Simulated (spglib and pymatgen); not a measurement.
Space group Cmcm (No. 63); a = 4.223 Å, b = 10.711 Å, c = 13.791 Å, α = β = γ = 90.00°

| atom | site | symmetry | x | y | z |
|---|---|---|---|---|---|
| Er | 8f | m.. | 0.0000 | 0.0786 | 0.6128 |
| Er | 4c | m2m | 0.0000 | 0.6475 | 0.2500 |
| Ge | 8f | m.. | 0.0000 | 0.6161 | 0.0406 |
| Ge | 4c | m2m | 0.0000 | 0.3371 | 0.2500 |
| Ru | 8f | m.. | 0.0000 | 0.2131 | 0.0826 |

Q: Expand the sites to the full conventional cell.

A: 32 atoms, in fractional coordinates:

```
atom       x       y       z
----  ------  ------  ------
Er    0.0000  0.0786  0.6128
Er    0.0000  0.0786  0.8872
Er    0.0000  0.9214  0.1128
Er    0.0000  0.9214  0.3872
Er    0.5000  0.4214  0.1128
Er    0.5000  0.4214  0.3872
Er    0.5000  0.5786  0.6128
Er    0.5000  0.5786  0.8872
Er    0.0000  0.3525  0.7500
Er    0.0000  0.6475  0.2500
Er    0.5000  0.1475  0.2500
Er    0.5000  0.8525  0.7500
Ge    0.0000  0.3839  0.5406
Ge    0.0000  0.3839  0.9594
Ge    0.0000  0.6161  0.0406
Ge    0.0000  0.6161  0.4594
Ge    0.5000  0.1161  0.0406
Ge    0.5000  0.1161  0.4594
Ge    0.5000  0.8839  0.5406
Ge    0.5000  0.8839  0.9594
Ge    0.0000  0.3371  0.2500
Ge    0.0000  0.6629  0.7500
Ge    0.5000  0.1629  0.7500
Ge    0.5000  0.8371  0.2500
Ru    0.0000  0.2131  0.0826
Ru    0.0000  0.2131  0.4174
Ru    0.0000  0.7869  0.5826
Ru    0.0000  0.7869  0.9174
Ru    0.5000  0.2869  0.5826
Ru    0.5000  0.2869  0.9174
Ru    0.5000  0.7131  0.0826
Ru    0.5000  0.7131  0.4174
```

The structure is the DFT-relaxed one (GGA, GGA+U or r2SCAN) of Materials Project entry mp-1105754. Analysis: spglib and pymatgen, 0.01 Å.
